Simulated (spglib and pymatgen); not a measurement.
Space group I-43m (No. 217); a = 7.327 Å, b = 7.327 Å, c = 7.327 Å, α = 90.00°, β = 90.00°, γ = 90.00°

```
atom  site  symmetry       x       y       z
----  ----  --------  ------  ------  ------
Ca      6b     -42.m  0.0000  0.0000  0.5000
Ga      8c       .3m  0.1950  0.1950  0.1950
Ni      8c       .3m  0.3775  0.3775  0.3775
```

In the conventional cell, repeated periodically, the Ga atom at (0.1950, 0.1950, 0.1950) of the first cell is removed; no atom relaxes.

Which space group has the crystal after this change?

Trigonal, point group 3m (order 6, from 24), Pearson symbol hR21. (No energy is implied.) Sites in one of the equivalent settings:

Space group R3m, hexagonal axes (No. 160); a = 10.362 Å, b = 10.362 Å, c = 12.691 Å, α = 90.00°, β = 90.00°, γ = 120.00°

| atom | site | symmetry | x | y | z |
|---|---|---|---|---|---|
| Ca | 9b | .m | 0.5000 | 0.5000 | 0.5000 |
| Ga | 9b | .m | 0.2033 | 0.4066 | 0.1017 |
| Ni | 9b | .m | 0.0816 | 0.1633 | 0.0408 |
| Ni | 3a | 3m | 0.0000 | 0.0000 | 0.3776 |
| Ca | 9b | .m | 0.0000 | 0.5000 | 0.0000 |
| Ga | 9b | .m | 0.5367 | 0.0733 | 0.2683 |
| Ga | 3a | 3m | 0.0000 | 0.0000 | 0.6950 |
| Ni | 9b | .m | 0.0816 | 0.1633 | 0.5408 |
| Ni | 3a | 3m | 0.0000 | 0.0000 | 0.8776 |

The structure is the DFT-relaxed one (GGA, GGA+U or r2SCAN) of Materials Project entry mp-11285. (spglib and pymatgen; tolerance 0.01 Å.)
